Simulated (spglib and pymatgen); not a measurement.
Cd(IO3)2: a form to analyse

The cell below is in an arbitrary setting: basis, origin, orientation and order of atoms are not standard.

```
CELL_PARAMETERS angstrom
     11.79663    -8.70527    10.91907
      5.00330    -8.82983    15.30664
      2.66915    -3.81705    -3.07438
ATOMIC_POSITIONS crystal
  Cd 0.00160 0.92815 0.05648
  Cd 0.34360 0.77375 0.21448
  Cd 0.15600 0.27375 0.82008
  Cd 0.18920 0.42815 0.28688
  I  0.41260 0.82095 0.60208
  I  0.93260 0.88095 0.58208
  I  0.99260 0.32095 0.52688
  I  0.63820 0.96265 0.16598
  I  0.86160 0.23925 0.36838
  I  0.70700 0.73925 0.59718
  I  0.48360 0.46265 0.24638
  I  0.35260 0.38095 0.66688
  O  0.42180 0.22665 0.70638
  O  0.11010 0.57705 0.70088
  O  0.26770 0.59465 0.60738
  O  0.56110 0.91575 0.48918
  O  0.78410 0.78615 0.76618
  O  0.75510 0.60725 0.40398
  O  0.33430 0.20505 0.39138
  O  0.30270 0.70505 0.50578
  O  0.69070 0.28615 0.29318
  O  0.17710 0.13755 0.60498
  O  0.65450 0.41575 0.82938
  O  0.16810 0.56435 0.11398
  O  0.92340 0.47525 0.70478
  O  0.17200 0.72665 0.23398
  O  0.04250 0.99685 0.26598
  O  0.17320 0.97525 0.73278
  O  0.59490 0.63755 0.15718
  O  0.23510 0.12485 0.07588
  O  0.75030 0.06435 0.50178
  O  0.56230 0.62485 0.66088
  O  0.01090 0.49685 0.21478
  O  0.07750 0.10725 0.29758
  O  0.78290 0.07705 0.94028
  O  0.59010 0.09465 0.06898
```

Q: Reduce this cell to its standard setting and name the space group.

A: Orthorhombic, point group 222, Pearson symbol oP36; the primitive cell holds 36 atoms. Sites, in one of the equivalent choices of origin:

Space group P2₁2₁2₁ (No. 19); a = 5.581 Å, b = 5.854 Å, c = 17.408 Å, α = 90.00°, β = 90.00°, γ = 90.00°

```csv
atom,site,symmetry,x,y,z
Cd,4a,1,0.7090,0.1728,0.0938
I,4a,1,0.2524,0.2200,0.2100
I,4a,1,0.0371,0.6383,0.0773
O,4a,1,0.9586,0.3959,0.0158
O,4a,1,0.1080,0.0063,0.3388
O,4a,1,0.2168,0.3148,0.4533
O,4a,1,0.0439,0.0239,0.1636
O,4a,1,0.3611,0.3743,0.1249
O,4a,1,0.5150,0.0366,0.2089
```

The structure is the DFT-relaxed one (GGA, GGA+U or r2SCAN) of Materials Project entry mp-27640. By spglib and pymatgen, symprec 0.01 Å.
